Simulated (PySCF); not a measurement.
Gas-phase reaction: Si + 5 ethylsilane + 2 C₄H₁₀ (n-butane) = 6 (CH₃)₃SiH

Computed with PySCF and rigid-rotor harmonic-oscillator thermochemistry at 1 bar. S°(298 K) at PBE0/def2-TZVP differs from the NASA 1993 table for C₄H₁₀ (n-butane) (-9 J/mol/K); whether the harmonic model or the table's entry is off was not settled. † marks an energy on the PBE0/def2-TZVP geometry and frequencies; other levels use their own. MP2 freezes the core. 6-31G* has spherical d functions here. Open shells (unrestricted): Si (multiplicity 3, electronic degeneracy 9); the rest are closed-shell singlets. Spin-orbit splitting is ignored; it lowers the true energy and changes the entropy of Si. MP2 isn't extrapolated to the basis-set limit; its ΔH°(298 K) is -766.8 kJ in def2-SVP and -932.8 kJ in def2-TZVPP. The harmonic model lacks anharmonicity and excited electronic states, which grow with temperature; levels with a mode under 35 cm⁻¹ are left out. Internal rotation in ethylsilane, C₄H₁₀ (n-butane), (CH₃)₃SiH is treated as a harmonic vibration of one conformer, which makes the entropy rough.

ΔH° and ΔS° at 298 K: HF/6-31G* -670 kJ, -271 J/K; MP2/def2-SVP† -767 kJ, -272 J/K; MP2/def2-TZVPP† -933 kJ, -272 J/K.

With the heat capacities included, give log10 K (1 bar) at 500, 600, 800, 1400, 2500 K from HF/6-31G*, MP2/def2-SVP†, MP2/def2-TZVPP†.


| T (K) | HF/6-31G* | MP2/def2-SVP† | MP2/def2-TZVPP† |
|---|---|---|---|
| 500 | 56.3 | 66.4 | 83.7 |
| 600 | 45.0 | 53.3 | 67.8 |
| 800 | 31.0 | 37.2 | 48.1 |
| 1400 | 13.3 | 16.8 | 23.0 |
| 2500 | 3.2 | 5.1 | 8.6 |
